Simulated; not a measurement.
# OH on Ta(110): change of the work function, part 5 of 5

Aim: the work function of Ta(110) at several coverages of OH (top site), and the dipole that each adsorbate carries.

Plane-wave DFT, PBE, built-in PAW (the session's first sound run).

So far, work function, upper face (eV): step 2 (the clean slab) 4.76; step 4 (the covered slab, k-mesh 6×6×1, coverage 0.5 ML) 2.10; step 5 (the covered slab, k-mesh 11×11×1, coverage 1 ML) 1.61; step 7 (the slab at 0.25 ML, atoms frozen) 3.14; step 8 (the substrate of the 0.25 ML cell alone) 4.50.

**12. A changed input**

This step: plane-wave DFT, PBE, built-in PAW, but for the change named below.

System of this step: Ta(110). The cell holds 4 atoms: 4 Ta. Cell: a = 2.867 Å, b = 2.867 Å, c = 25.022 Å, α = 90.0°, β = 90.0°, γ = 70.5°. Vacuum lies along c.

Another changed input: it repeats the earlier run at 0 ML with scf.occupations.method from fermi_dirac to gaussian, scf.occupations.width from 0.1 to 0.05, kpoints.mp_grid.shift to [0.5, 0.5, 0.0] and hamiltonian.hubbard to sites: [species: Ta, l: d, u_eff: 3.0], double_counting: fll.

The input, input.yaml:

```yaml
crystal:
  lattice:
    - [2.3405234457, -1.655, 0.0]
    - [2.3405234457, 1.655, 0.0]
    - [0.0, 0.0, 25.0215703372]
  atoms:
    - { symbol: Ta, position: [0.0, 0.0, 0.3596896549] }
    - { symbol: Ta, position: [0.5, 0.5, 0.453229885] }
    - { symbol: Ta, position: [0.0, 0.0, 0.546770115] }
    - { symbol: Ta, position: [0.5, 0.5, 0.6403103451] }
kpoints:
  mp_grid: { grid: [11, 11, 1], shift: [0.5, 0.5, 0.0] }
hamiltonian:
  xc: pbe
  hubbard: { sites: [{ species: Ta, l: d, u_eff: 3.0 }], double_counting: fll }
scf:
  occupations: { method: gaussian, width: 0.05 }
  convergence: { dr2_threshold: 1.0e-08 }
efield:
  axis: 3
  dipole_correction: true
  ramp_position: 0.97
  ramp_width: 0.06
relax:
  f_tol: 0.02
  max_steps: 60
  constraints: [{ sites: [0, 1] }]
output:
  write_potential: true
  write_density: true
  volumetric_format: npy
```

Started as:

```console
dft run input.yaml --threads 4 --pin off --max-ram 6144MiB --backend cpu --events-out ev --progress --plain --runs-dir out
```

Numbers of over 12 decimals in the logs are rounded to 6 here.

Output:

```text
Ta: projections on atomic orbitals take those of the free atom [Kr 4d10 4f14] 5s2 5p6 5d3 6s2, of charge +0.00 (hamiltonian.pseudopotentials.projection_atoms); the dataset's partial waves leave at most 6.0e-5 of an orbital's norm unspanned inside its sphere
[...]
Crystal: 4 atoms, lattice volume = 193.845 Å³
Basis set: ecut = 420 eV, 3793 PW (Γ), exchange–correlation on 40×40×360 points (8 copies of the dense FFT grid, shifted against one another)
Bands: 32, of which v1, the nominal top of the filled ones, is band 26 counted from 1 (25 counted from 0)
Symmetry: 4 space group operations
k-points: 36 of 121
[...]
SCF iter   1: F=—  HF=-39714.292388 eV  |F-HF|=—  |Δ(HF+E_count)|=         —  Δρ=4.14e-2  dr2=4.17e1  ethr=3.10e-3  p=-0.000 e·Å  D=-1.41e-14 V/Å  ΔV_dip=0.00 eV  dr2_dipole=2.81e-7  V_vac-E_F(+/−)=6.81/6.81 eV  ⟨swp⟩=8.9  Hψ=6128  notcnv=0
[...]
SCF iter  13: F=-39712.333854 eV  HF=-39712.333854 eV  |F-HF|=1.01e-8  |Δ(HF+E_count)|=   3.17e-8  Δρ=1.72e-6  dr2=4.18e-9  ethr=1.92e-11  p=0.000 e·Å  D=1.09e-7 V/Å  ΔV_dip=-0.00 eV  dr2_dipole=2.85e-12  V_vac-E_F(+/−)=4.71/4.71 eV  ⟨swp⟩=9.3  Hψ=8764  notcnv=0
SCF 1 converged in 13 iterations: F = -39712.333854 eV  dr2 = 4.18e-9
[...]
relax step   1: F+E_penalty+E_count = -39712.33385418 eV  Δ(F+E_penalty+E_count) = +0.000e0 eV  max|allowed force component| = 3.123e-1 eV/Å  Δτ_max = 0.0000 Å  (13 SCF iters, accepted)
[...]
SCF iter  12: F=-39712.319276 eV  HF=-39712.319276 eV  |F-HF|=4.87e-10  |Δ(HF+E_count)|=   1.28e-8  Δρ=7.20e-7  dr2=3.26e-9  ethr=1.92e-11  p=0.006 e·Å  D=5.88e-3 V/Å  ΔV_dip=-0.15 eV  dr2_dipole=1.62e-10  V_vac-E_F(+/−)=4.55/4.70 eV  ⟨swp⟩=9.6  Hψ=8567  notcnv=0
SCF 2 converged in 12 iterations: F = -39712.319276 eV  dr2 = 3.26e-9
[...]
relax step   2: F+E_penalty+E_count = -39712.31927641 eV  Δ(F+E_penalty+E_count) = +1.458e-2 eV  max|allowed force component| = 5.636e-1 eV/Å  Δτ_max = 0.1585 Å  (12 SCF iters, rejected (line search))
[...]
SCF iter  13: F=-39712.346220 eV  HF=-39712.346220 eV  |F-HF|=3.57e-10  |Δ(HF+E_count)|=   6.29e-9  Δρ=4.40e-7  dr2=9.17e-10  ethr=1.92e-11  p=0.003 e·Å  D=2.51e-3 V/Å  ΔV_dip=-0.06 eV  dr2_dipole=8.62e-11  V_vac-E_F(+/−)=4.66/4.72 eV  ⟨swp⟩=9.9  Hψ=7629  notcnv=0
SCF 3 converged in 13 iterations: F = -39712.346220 eV  dr2 = 9.17e-10
relax step   3: F+E_penalty+E_count = -39712.34621954 eV  Δ(F+E_penalty+E_count) = -1.237e-2 eV  max|allowed force component| = 3.635e-2 eV/Å  Δτ_max = 0.0631 Å  (13 SCF iters, accepted)
SCF iter   1: F=—  HF=-39712.346478 eV  |F-HF|=—  |Δ(HF+E_count)|=         —  Δρ=3.09e-4  dr2=2.47e-3  ethr=1.71e-5  p=0.003 e·Å  D=2.51e-3 V/Å  ΔV_dip=-0.06 eV  dr2_dipole=5.15e-4  V_vac-E_F(+/−)=4.66/4.72 eV  ⟨swp⟩=2.0  Hψ=1851  notcnv=0  defer=43
[...]
SCF iter   9: F=-39712.346270 eV  HF=-39712.346270 eV  |F-HF|=1.01e-8  |Δ(HF+E_count)|=   9.20e-9  Δρ=1.02e-6  dr2=8.88e-9  ethr=1.92e-11  p=0.003 e·Å  D=2.39e-3 V/Å  ΔV_dip=-0.06 eV  dr2_dipole=3.12e-9  V_vac-E_F(+/−)=4.66/4.72 eV  ⟨swp⟩=9.4  Hψ=8280  notcnv=0
SCF 4 converged in 9 iterations: F = -39712.346270 eV  dr2 = 8.88e-9
relax step   4: F+E_penalty+E_count = -39712.34627010 eV  Δ(F+E_penalty+E_count) = -5.056e-5 eV  max|allowed force component| = 1.581e-2 eV/Å  Δτ_max = 0.0048 Å  (9 SCF iters, accepted)
[...]
SCF converged after 9 iterations
Free energy (F): -39712.346270 eV
[...]
Internal energy: -39712.338033 eV  (E = F + TS)
E sigma→0 (E₀):  -39712.342152 eV
Entropy (-TS):   -0.008237 eV (-2.059 meV/atom)
Fermi energy:    4.238837 eV
Dipole field:    D = 0.002310 V/Å  (p = 0.002475 e·Å, saw-weighted, corrected)
Work function:   Φ+ = 4.6638 eV   Φ− = 4.7216 eV
[...]
--- Forces (eV/Å), atoms counted from 1 ---
  atom   1  Ta     0.00000000     0.00000000     0.38259611
  atom   2  Ta     0.00000000     0.00000000    -0.39356326
  atom   3  Ta     0.00000000     0.00000000     0.01581241
  atom   4  Ta     0.00000000     0.00000000    -0.00481107
  max |Σ_I F_I| component: 3.42e-5 eV/Å
--- Band table (eV; the first three rows and the last of 36) ---
  k-point 0: bands = [... 22 lower, 3.8289, 3.9556, 4.1150, 4.5679, 4.7158, 4.8033, 5.1812, 5.1946, ... 2 higher]
  k-point 1: bands = [... 22 lower, 3.7530, 3.9468, 4.1791, 4.3191, 4.4989, 4.7514, 5.2035, 5.2923, ... 2 higher]
  k-point 2: bands = [... 22 lower, 3.6345, 3.7021, 3.8920, 4.0062, 4.0571, 4.1412, 5.8138, 5.9243, ... 2 higher]
  k-point 35: bands = [... 22 lower, 3.0262, 3.6952, 4.3846, 5.9454, 6.3076, 6.5122, 6.6671, 6.6882, ... 2 higher]
Occupation matrices written to <dir>
--- Relaxed structure (4 steps of the walk, 3 accepted, 0 SCFs on fresh bases) ---
  F+E_penalty+E_count = -39712.34627010 eV   max|allowed force component| = 1.581e-2 eV/Å
  atoms:
    - { symbol: Ta, position: [0.0, 0.0, 0.3596896549] }
    - { symbol: Ta, position: [0.5, 0.5, 0.453230] }
    - { symbol: Ta, position: [0.0, 0.0, 0.547035] }
    - { symbol: Ta, position: [0.5, 0.5, 0.637793] }
```

It took 20 s on 4 threads of Arm Neoverse V2, shared host; peak memory 0.63 GiB; 78 s of CPU time.

The steps of the relaxation:

```csv
step,energy less that of the first step (eV),largest force component (eV/Å)
1,0.0000,0.3123
2,0.0146,0.5636
3,-0.0124,0.0363
4,-0.0124,0.0158
```

Relaxation step 2 was tried and not accepted.

The run keeps the 4 symmetry operations that it works with, so distortions that break them were not tested.

The atoms that moved most (Å):

```csv
atom,dx,dy,dz,length
Ta4,0.000,0.000,-0.063,0.063
Ta3,0.000,0.000,0.007,0.007
```

The relaxed structure:

```cif
data_structure
_symmetry_space_group_name_H-M 'P 1'
_symmetry_Int_Tables_number 1
_cell_length_a 2.8665
_cell_length_b 2.8665
_cell_length_c 25.0216
_cell_angle_alpha 90.000
_cell_angle_beta 90.000
_cell_angle_gamma 70.529
_cell_volume 193.85
loop_
_atom_site_label
_atom_site_type_symbol
_atom_site_fract_x
_atom_site_fract_y
_atom_site_fract_z
_atom_site_occupancy
Ta1 Ta 0.00000 0.00000 0.35969 1
Ta2 Ta 0.50000 0.50000 0.45323 1
Ta3 Ta 0.00000 0.00000 0.54704 1
Ta4 Ta 0.50000 0.50000 0.63779 1
```

This step gave:

```yaml
energy_at_zero_smearing: -39712.3422 eV
work_function_upper_face: 4.664 eV
work_function_lower_face: 4.722 eV
dipole_along_the_normal: 0.002475 e·Å
step_between_the_vacuum_levels: -0.05780 eV
```

```csv
quantity,this run,earlier run,difference
"work function, upper face (eV)",4.664,4.763,-0.100
"work function, lower face (eV)",4.722,4.819,-0.097
dipole along the normal (e·Å),0.002475,0.002365,1.1e-4
```

What moves beyond 0.01 in its unit (for the dipole 0.5 % and 5e-5 e·Å): work function, upper face (-0.0995 eV), work function, lower face (-0.097 eV) and dipole along the normal (+0.00011 e·Å).

**13. Results**

* work function of the clean face: 4.76 eV
* work function at 0.25 ML: 3.14 eV
* work function at 0.5 ML: 2.10 eV
* work function at 1 ML: 1.61 eV
* dipole per adsorbate at 0.25 ML, positive end outwards: 1.32 D
* step of the potential from the moved charge at 0.25 ML, upper less lower side, atoms held: 0.445 eV

**Reading.** OH lowers the work function of Ta(110) at the lowest coverage, by 1.63 eV: the adsorbate layer has its positive end outwards. The dipole per adsorbate falls from 1.32 to 0.64 D as the layer fills. Neighbouring dipoles depolarise each other, and heights and bonding change with coverage too. The slab has 4 layers, at the tabulated experimental lattice constant, one starting site was run, and quantum-size effects of a slab this thin can reach one or two tenths of an eV. The main runs have no spin polarisation; a magnetic state could lie lower and would change these results.

[Logs are printed without paths, hosts, clocks, repeated set-up lines and the standing remarks that a program may print on its own settings, such as how far it seeks lower states.]

[Hosts, paths, dates, database ids (printed as entryN), source tags and the programs' standing remarks are cut or masked in the printed files.]

[Maps of the electrostatic potential energy from the program leave out the sawtooth potential of an applied field or a dipole correction, so their vacuum need not be flat; planar profiles and work functions include it.]
